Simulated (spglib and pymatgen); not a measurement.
**Pm$_{3}$Nd in P6₃/mmc**

Space group P6₃/mmc (No. 194); a = b = 7.472 Å, c = 5.847 Å, α = β = 90.00°, γ = 120.00°

```tsv
atom	site	symmetry	x	y	z
Pm	6h	mm2	0.1666	0.3332	0.2500
Nd	2d	-6m2	0.6667	0.3333	0.2500
```

**Question.** Decompose the zone-centre vibrations into irreducible representations and say which are IR or Raman active.

**Answer.** Point group 6/mmm, 8 atoms in the primitive cell, 24 modes. Γ = A1g + A2g + 2B1g + E1g + 3E2g + 2A2u + B1u + B2u + 3E1u + E2u. Acoustic: A2u + E1u. IR active: A2u + 2E1u. Raman active: A1g + E1g + 3E2g. Silent: A2g + 2B1g + B1u + B2u + E2u. (Labels as in phonopy's character tables, standard setting.)

The structure is the DFT-relaxed one (GGA, GGA+U or r2SCAN) of Materials Project entry mp-1186527. (spglib and pymatgen; tolerance 0.01 Å.)
